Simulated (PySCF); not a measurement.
Gas-phase reaction: 5 C3H4 (allene) → 6 C2H2 (acetylene) + C3H8

Computed with PySCF and rigid-rotor harmonic-oscillator thermochemistry at 1 bar. Table values come from the NASA 1993 polynomials. † marks an energy on the PBE0/def2-TZVP geometry and frequencies; other levels use their own. CCSD(T) freezes the core. 6-31G* has spherical d functions here. All species are closed-shell singlets. B3LYP is the form with VWN-RPA correlation. CCSD(T) isn't extrapolated to the basis-set limit.

Levels: a) CCSD(T)/def2-TZVPP†; b) M06-2X/def2-TZVP†; c) BLYP/def2-TZVP†; d) B3LYP/6-31G*; e) PBE0/def2-SVP†.

### Question
Order the levels by the distance of their ΔH°(298 K) from the table for this reaction, closest first.

### Answer
a (+12 kJ), b (+60 kJ), c (+97 kJ), d (+168 kJ), e (+194 kJ)

The table gives 310 kJ. The order holds for this reaction alone, and for the 1993 entries, some of which have been revised since.
